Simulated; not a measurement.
Molecule: AlF, net charge 1, doublet state. SMILES of the parent species: [F][Al]

Atoms: Al1, F2. Bonds: Al1-F2.

Bond lengths (Å) and angles (degrees) optimised at HF/STO-3G with the program; HF/3-21G with the program; HF/6-31G* with the program; PBE/6-31G* with the program; B3LYP/LANL2DZ with the program; MP2/6-31G* with the program, each started from the B3LYP-D3(BJ)/def2-TZVP structure of the last column. A row stands for all coordinates that are equal there. 6-31G* holds six Cartesian d functions.

| coordinate | HF/STO-3G | HF/3-21G | HF/6-31G* | PBE/6-31G* | B3LYP/LANL2DZ | MP2/6-31G* | B3LYP-D3(BJ)/def2-TZVP |
|---|---|---|---|---|---|---|---|
| Al1-F2 | 1.595 | 1.624 | 1.592 | 1.634 | 1.679 | 1.619 | 1.608 |

Mean signed difference of all 1 bond lengths from B3LYP-D3(BJ)/def2-TZVP: HF/STO-3G -0.014 Å, HF/3-21G 0.016 Å, HF/6-31G* -0.016 Å, PBE/6-31G* 0.026 Å, B3LYP/LANL2DZ 0.070 Å, MP2/6-31G* 0.011 Å.
